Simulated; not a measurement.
# Bethe-Salpeter calculation for AlSe/AlSe (GaSe type multilayer)

Wanted: the optical gap of AlSe/AlSe (GaSe type multilayer), as against its quasiparticle gap.

Program: an electronic-structure code. Level of theory: G0W0 and the Bethe-Salpeter equation on PBE, plane waves, PAW. Results are calculated unless marked as measured.

### 1. The starting structure

The cell holds 8 atoms: 4 Al and 4 Se. Cell: a = 3.734 Å, b = 3.734 Å, c = 49.400 Å, α = 90.0°, β = 90.0°, γ = 120.0°. Regions: layer 1 (AlSe), 4 atoms (2 Al and 2 Se); layer 2 (AlSe), 4 atoms (2 Al and 2 Se). Vacuum lies along c.

The structure was relaxed with PBE-D3(BJ). The runs that relaxed it are not among those shown. The Coulomb interaction is cut off across the vacuum.

### 2. G0W0 for the gap opening

G0W0 replaces the xc potential by the self-energy, built once from these orbitals. Only a window of levels is corrected, while the sums run over the empty bands that the input names. This step takes PAW set soft_1 files.

This step: G0W0 on PBE, plane waves, PAW; PAW set soft_1.

input.yaml

```yaml
crystal:
  lattice:
    - [3.7340791903, 0.0, 0.0]
    - [-1.8670395951, 3.2338074385, 0.0]
    - [0.0, 0.0, 49.4]
  atoms:
    - { symbol: Al, position: [0.3333333333, 0.6666666667, 0.443285661] }
    - { symbol: Al, position: [0.3333333333, 0.6666666667, 0.3913949167] }
    - { symbol: Se, position: [0.6666666667, 0.3333333333, 0.4669861932] }
    - { symbol: Se, position: [0.6666666667, 0.3333333333, 0.3676492045] }
    - { symbol: Al, position: [0.6666666667, 0.3333333333, 0.6086050833] }
    - { symbol: Al, position: [0.6666666667, 0.3333333333, 0.556714339] }
    - { symbol: Se, position: [0.3333333333, 0.6666666667, 0.6323507955] }
    - { symbol: Se, position: [0.3333333333, 0.6666666667, 0.5330138068] }
  periodic: [true, true, false]
kpoints:
  mp_grid: { grid: [6, 6, 1] }
hamiltonian:
  xc: pbe
  pseudopotentials: { kind: paw, paw: { folder: soft_1 } }
scf:
  occupations: { method: fixed }
  convergence: { dr2_threshold: 1.0e-10 }
gw:
  n_empty_bands: 478
  ecut_chi: 50.0
  qp_bands: [v2, c2]
  qp_kpoints: band_edges
  screening: { model: contour_deformation }
```

Launch:

```
dft run input.yaml --threads 4 --pin off --max-ram 17510MiB --backend cpu --events-out ev --progress --plain --runs-dir out
```

Numbers of over 12 decimals in the logs are rounded to 6 here.

What it wrote:

```text
Engine: dft, aarch64-unknown-linux-gnu
Pseudopotentials: kind: paw
Pseudopotential: Al, paw, valence charge 3, recommended cutoff 420 eV (normal), soft_1/Al.paw
Pseudopotential: Se, paw, valence charge 16, recommended cutoff 420 eV (normal), soft_1/Se.paw
Functional definition: PBE
  parameter kappa = 0.804
  parameter beta = 0.066725
  exchange = pbe_x(kappa = kappa, mu = beta*pi^2/3)
  correlation = pbe_c(beta = beta)
Crystal: 8 atoms, lattice volume = 596.519 Å³
Basis set: ecut = 420 eV, 11697 PW (Γ)
Bands: 46, of which v1, the nominal top of the filled ones, is band 38 counted from 1 (37 counted from 0)
Symmetry: 12 space group operations
Space group: P-3m1 (ITA 164), of the structure as read, at distance tolerance 8.4e-5 Å
k-points: 7 of 36
Non-local potential: Al, projectors of the file, l = 0: 2, l = 1: 2, l = 2: 1
Non-local potential: Se, projectors of the file, l = 0: 2, l = 1: 2, l = 2: 3, l = 3: 1
PAW form: soft (Blöchl's): semilocal exchange-correlation on the pseudo side does not see the compensation charge
PAW one-centre angular grid: Al, 110 points (default); XC on 64 Gauss nodes
PAW one-centre angular grid: Se, 590 points (default); XC on 64 Gauss nodes
Initial density: superposition of atomic densities (neutral atoms: chi_scale 0, normalization atom)
Initial wavefunctions: pseudopotential atomic-orbital guess
Functional: x = pbe(κ = 0.804, μ = 0.219515), c = pbe(β = 0.066725)
SCF iter   1: F=—  HF=-24032.645089 eV  |F-HF|=—  |Δ(HF+E_count)|=         —  Δρ=1.90e-2  dr2=2.60e0  ethr=3.10e-3  ⟨swp⟩=6.9  Hψ=1257  notcnv=0  defer=39
[...]
gw.qp_kpoints: band_edges: 6 of 7 stored k-points solved, in 1 pass; an edge of the gap read off the rows below is read off those points alone
    valence top: of the k-points left out ik 5 came nearest to being solved in a further pass, in band 38 (counted from 1, as in the quasiparticle table): it holds the edge there only if its correction is more favourable than any solved in that band by at least 0.837 eV; those differ by 0.122 eV
    conduction bottom: of the k-points left out ik 5 came nearest to being solved in a further pass, in band 39 (counted from 1, as in the quasiparticle table): it holds the edge there only if its correction is more favourable than any solved in that band by at least 0.504 eV; those differ by 0.352 eV
    ik  band        ε_KS         Σx   Σc(E_QP)       V_xc       Z   E_QP_lin       E_QP  E_QP is
     0    37     -6.3339   -14.6508     1.7277   -12.2937  0.7502    -6.9729    -6.9632  root
     0    38     -5.6285   -15.2285     1.5203   -13.2075  0.7609    -6.1335    -6.1292  root
     0    39     -2.9765    -8.6660    -3.3842   -12.7942  0.7868    -2.2236    -2.2324  root
     0    40     -2.6024    -8.7419    -3.4599   -13.0057  0.7819    -1.7871    -1.7985  root
     1    37     -6.0473   -14.9686     1.6740   -12.6974  0.7543    -6.6518    -6.6445  root
     1    38     -5.6030   -15.4963     1.5692   -13.4156  0.7598    -6.1189    -6.1144  root
     1    39     -2.1954    -6.2664    -3.7697   -10.6377  0.7672    -1.5857    -1.5939  root
     1    40     -2.0867    -6.2631    -3.7688   -10.6549  0.7650    -1.4550    -1.4637  root
[...]
6    37     -6.7786   -14.4506     1.7629   -12.0645  0.7416    -7.4120    -7.4017  root
     6    38     -6.7786   -14.4506     1.7629   -12.0645  0.7416    -7.4120    -7.4017  root
     6    39     -3.9096    -5.5487    -3.1600    -9.1012  0.7777    -3.5148    -3.5171  root
     6    40     -3.7132    -5.7213    -3.2107    -9.3583  0.7743    -3.2839    -3.2870  root
[key lines of the parts left out:]
SCF converged after 12 iterations
Free energy (F): -24032.038035 eV
Fermi energy:    -5.602953 eV
```

Run time: 4.7 min. Hardware: 4 threads of Arm Neoverse V2, shared host; peak memory 4.5 GiB.

The column dr2 measures how far the density is from self-consistency, as an energy; F and HF (Harris–Foulkes) agree once it is small.

Numbers from this step:

- bands summed: 516
- plane waves in the screening matrix: 477
- q-points in the mesh: 36
- G0W0 gap on the mesh: 2.582 eV
- k of the valence top: 0, 0.1667, 0
- k of the conduction bottom: 0, -0.5, 0
- starting gap on the mesh: 1.629 eV
- Z at the valence top: 0.7598
- Z at the conduction bottom: 0.7798
- least direct G0W0 gap on the computed points: 3.601 eV

The gap on the mesh goes from 1.63 eV to 2.58 eV, a correction of +0.95 eV. Between the two edge states, bare exchange in place of the xc potential would open the gap by 5.59 eV, and correlation takes back 4.64 eV.

The least gap on the mesh changes by +0.953 eV and the levels at the start's least direct gap part by 1.052 eV; the latter is taken as a rigid shift (scissors) of the empty bands in the next step.

### 3. The Bethe-Salpeter equation

Light makes an electron and a hole together. The Bethe-Salpeter equation adds their screened attraction and their exchange, in a window of bands around the gap. The screening is rebuilt for this mesh, statically, with 342 empty bands and 100 eV, which need not match the G0W0 run that gave the shift.

This step: Bethe-Salpeter equation with static RPA screening on PBE, plane waves, PAW; PAW set soft_1.

input.yaml, as its differences from that of step 2:

```diff
@@ -22,8 +22,15 @@
   occupations: { method: fixed }
-  convergence: { dr2_threshold: 1.0e-10 }
 gw:
-  n_empty_bands: 478
-  ecut_chi: 50.0
-  qp_bands: [v2, c2]
-  qp_kpoints: band_edges
-  screening: { model: contour_deformation }
+  n_empty_bands: 342
+  ecut_chi: 100
+  qp_bands: [v1, c1]
+  qp_kpoints: []
+  bse:
+    transition_bands: [v10, c6]
+    qp_source: scissors
+    spin: both
+    broadening: 0.05
+    e_max: 7
+    de: 0.05
+    n_excitons: 12
+    scissors: 1.052
```

What it wrote:

```text
[...]
Crystal: 8 atoms, lattice volume = 596.519 Å³
Basis set: ecut = 420 eV, 11697 PW (Γ)
Bands: 46, of which v1, the nominal top of the filled ones, is band 38 counted from 1 (37 counted from 0)
Symmetry: 12 space group operations
[...]
k-points: 7 of 36
[...]
SCF iter   1: F=—  HF=-24032.645089 eV  |F-HF|=—  |Δ(HF+E_count)|=         —  Δρ=1.90e-2  dr2=2.60e0  ethr=3.10e-3  ⟨swp⟩=6.9  Hψ=1257  notcnv=0  defer=39
[...]
SCF iter  10: F=-24032.038035 eV  HF=-24032.038035 eV  |F-HF|=1.31e-9  |Δ(HF+E_count)|=   1.08e-8  Δρ=8.31e-7  dr2=7.76e-9  ethr=1.32e-10  ⟨swp⟩=18.7  Hψ=1534  notcnv=0
SCF 1 converged in 10 iterations: F = -24032.038035 eV  dr2 = 7.76e-9
[...]
NSCF: frozen V_eff on 7 k-points
G₀W₀ screening: q 1/7
[... further progress lines ...]
BSE kernel: spin channel 1/2
BSE solve: spin channel 1/2
BSE kernel: spin channel 2/2
BSE solve: spin channel 2/2
SCF converged after 10 iterations
Free energy (F): -24032.038035 eV
[...]
Internal energy: -24032.038035 eV  (E = F + TS)
E sigma→0 (E₀):  -24032.038035 eV
Fermi energy:    -5.602985 eV
[...]
--- Band table (eV; the first three rows and the last of 7) ---
  k-point 0: bands = [... 34 lower, -6.4848, -6.4848, -6.3340, -5.6285, -2.9766, -2.6025, -2.2401, -2.1607, ... 4 higher]
  k-point 1: bands = [... 34 lower, -6.8617, -6.8136, -6.0473, -5.6030, -2.1955, -2.0868, -1.9086, -1.7144, ... 4 higher]
  k-point 2: bands = [... 34 lower, -7.4132, -7.3502, -6.1625, -6.1465, -3.5977, -3.3209, -2.3985, -2.2751, ... 4 higher]
  k-point 6: bands = [... 34 lower, -7.3776, -7.3776, -6.7786, -6.7786, -3.9096, -3.7133, -1.8224, -1.8224, ... 4 higher]
  ° read free of the cell's end (the report's vacuum.weakly_bound_levels)
--- G₀W₀: static screening alone, 36 q-points, 342 empty bands' worth ---
[...]
no quasiparticle row is asked (gw.qp_kpoints: []): no self-energy is formed
--- BSE, the full Hamiltonian: transition bands 29..44 (1-based), QP source scissors Δ = 1.0520 eV, η = 0.0500 eV ---
  direct gap over the transition bands E_g = 3.6007 eV
  independent-particle ε₂ (isotropic): the first peak in photon energy that reaches 0.5 of the largest value on the photon grid stands at 5.8500 eV
  singlet: D = 2160 transitions (at most N_k N_v N_c = 36·10·6), matrices of 6.24 MB by symmetry, their asymmetry as assembled 8.87e-13
    solver: dense (2160 poles)
    ε₂ (isotropic): the first peak in photon energy that reaches 0.5 of the largest value on the photon grid stands at 3.9500 eV
    lowest excitons Ω (binding E_g − Ω): Ω1 = 2.8952 eV (0.7056 eV) Ω2 = 2.8952 eV (0.7056 eV) Ω3 = 2.9036 eV (0.6971 eV)
  triplet (exchange-off; dark — its exciton energies are the physical product): D = 2160 transitions (at most N_k N_v N_c = 36·10·6), matrices of 6.24 MB by symmetry, their asymmetry as assembled 8.88e-13
    solver: dense (2160 poles)
[...]
```

Run time: 3.2 min. Hardware: 4 threads; peak memory 3.2 GiB.

bse_excitons_triplet.tsv:

```text
# bse excitons: channel = triplet (dark — its exciton energies are the physical product), n_excitons = 12 (ranked ascending in energy_ev)
# transition_bands = [29, 44] (1-based inclusive; [v10, c6]), kernel dimension D = 2160 (at most N_k N_v N_c = 36 x 10 x 6), memory of the matrices that symmetry leaves = 6239392 bytes
# qp_source = scissors, shift_ev = 1.052000
# broadening_ev = 0.050000
# hamiltonian = full (excitation and de-excitation coupled)
# exchange_cutoff = none
# solver = dense
# direct_gap_ev = 3.600712
# matrix_asymmetry = 8.876115e-13
# rank	energy_ev	weight_ang2	binding_ev
1	2.734891	0.000000e0	0.865821
2	2.734891	0.000000e0	0.865821
3	2.742962	9.564785e0	0.857750
4	2.742962	9.564785e0	0.857750
5	2.916984	0.000000e0	0.683728
6	2.923578	4.109475e-2	0.677134
7	2.932340	4.458385e-2	0.668372
8	2.936603	0.000000e0	0.664108
9	2.979071	0.000000e0	0.621641
10	2.979071	0.000000e0	0.621641
11	2.979565	1.401149e0	0.621146
12	2.979565	1.401149e0	0.621146
```

Numbers from this step:

```
lowest singlet exciton                                         : 2.895 eV
binding of the lowest state below the direct gap               : 0.7056 eV
first strong exciton (over a fiftieth of the strongest listed) : 2.904 eV
direct gap of the transition levels                            : 3.601 eV
transitions in the window                                      : 2160
lowest triplet exciton                                         : 2.735 eV
triplet binding                                                : 0.8658 eV
```

The lowest singlet stands at 2.895 eV, 0.706 eV under the least direct gap on its mesh.

Singlet. Exciton lines, with heights relative to the strongest:

```csv
position (eV),lines merged,label,"weight, relative"
2.895,2,binding 0.706 eV,0.0
2.904,2,binding 0.697 eV,100
2.964,1,binding 0.636 eV,0.0
2.971,1,binding 0.630 eV,0.0
2.984,2,binding 0.617 eV,27
2.985,2,binding 0.616 eV,0.0
2.996,1,binding 0.604 eV,0.0
3.027,1,binding 0.573 eV,0.0
```

Labels count from the least direct gap. A state built on deeper or higher bands can be bound though it lies near or above that gap.

The ε₂ has structure finer than the step of the table below, so its rows give means over 0.25 eV, whole bins alone (the curve runs from 0 to 7 eV). Peaks (eV: height): BSE xx=yy 3.950: 8.04, 4.100: 9.64, 4.400: 5.89, 5.100: 12.3; BSE zz 4.100: 0.0382, 4.550: 0.0790, 6.500: 0.0820, 6.850: 0.0544; no interaction, no local fields xx=yy 4.100: 3.52, 5.200: 4.12, 5.450: 3.99, 6.000: 9.87; no interaction, no local fields zz 5.500: 6.84, 5.800: 6.93, 6.000: 5.18, 6.200: 6.33.

Lorentzian half-width 0.05 eV; transition window only. Limits: finite bands, cutoff and mesh; coarse mesh for a sheet; no spin-orbit coupling; exciton not shown settled in the k mesh. The ε₂ by photon energy; means over each step:

```csv
photon energy (eV),BSE xx=yy,BSE zz,"no interaction, no local fields xx=yy","no interaction, no local fields zz"
0.25,0.00264,6.0e-5,0.00131,8.7e-4
0.50,0.00542,1.2e-4,0.00266,0.00176
0.75,0.00853,1.8e-4,0.00410,0.00271
1.00,0.0122,2.5e-4,0.00568,0.00373
1.25,0.0167,3.2e-4,0.00748,0.00488
1.50,0.0228,4.0e-4,0.00957,0.00619
1.75,0.0316,4.9e-4,0.0121,0.00774
2.00,0.0457,6.0e-4,0.0153,0.00962
2.25,0.0732,7.4e-4,0.0196,0.0120
2.50,0.152,9.7e-4,0.0255,0.0152
2.75,1.09,0.00154,0.0347,0.0198
3.00,2.64,0.00827,0.0514,0.0273
3.25,1.89,0.0182,0.0966,0.0444
3.50,1.31,0.00581,0.657,0.186
3.75,2.16,0.00521,0.821,0.572
4.00,6.45,0.0225,2.09,0.209
4.25,4.25,0.0285,2.06,0.285
4.50,3.77,0.0634,2.38,1.15
4.75,4.34,0.0145,2.04,2.65
5.00,6.20,0.0193,3.41,3.54
5.25,5.45,0.0279,3.27,1.55
5.50,1.68,0.0271,2.78,4.26
5.75,1.98,0.0243,4.67,4.91
6.00,1.15,0.0188,9.20,4.33
6.25,0.717,0.0325,5.33,3.85
6.50,0.955,0.0572,2.20,2.12
6.75,1.38,0.0400,2.20,2.41
```

### 4. Results

```yaml
direct_gap_of_the_transition_levels: 3.601 eV
lowest_singlet_exciton: 2.895 eV (not shown settled in the k mesh)
binding_of_the_lowest_state_below_the_direct_gap: 0.706 eV (not shown settled in the k mesh)
first_strong_exciton_over_a_fiftieth_of_the_strongest_listed: 2.904 eV (not shown settled in the k mesh)
lowest_triplet_exciton: 2.735 eV (not shown settled in the k mesh)
bse_settings: 6×6×1 mesh, bands v10 to c6, scissors 1.052 eV, screening to 100 eV, broadening 0.05 eV
known_limits: not at the basis limit; coarse mesh for a sheet; no spin-orbit coupling
```

In words: The lowest singlet lies at 2.895 eV, 0.706 eV below the direct gap of 3.601 eV; it is dark (under 2 % of the strongest listed), and the first strong state is at 2.904 eV. The lowest triplet lies 160 meV below the lowest singlet, which need not be its partner. Averaged over the axes, the tallest peak within the window lies at 5.8 eV without the electron-hole terms and at 5.1 eV with them, not always the same feature; heights are per volume of the cell and fall as the vacuum grows. On so coarse a mesh in the plane the binding of a sheet's exciton may be far from its limit; no second mesh was run. A rigid shift treats all transitions alike. In the G0W0 table the openings from the upper filled bands to the empty bands at the same k run from +1.02 to +1.43 eV (median +1.10), where the shift is +1.05 eV, so peaks stand off by such differences. Screening is static and electronic alone, with no phonons, and the spectrum holds only transitions inside the band window. The mesh in the plane is coarse for a sheet; gap and any exciton binding can still move on denser ones. The many-body steps are scalar-relativistic: spin-orbit coupling is not in them.

[Paths, hosts, dates, memory and timing lines, banners, echoed tables and standing remarks are left out of the program output.]

[Logs are printed without paths, hosts, clocks, repeated set-up lines and the standing remarks that a program may print on its own settings, such as how far it seeks lower states.]

[Runs of the session that timed out or met a known fault of the program may be left out.]

[Cells called generated may have been cut or substituted from an entry of the Crystallography Open Database or the Materials Project.]

[Hosts, paths, dates, database ids (printed as entryN), source tags and the programs' standing remarks are cut or masked in the printed files.]
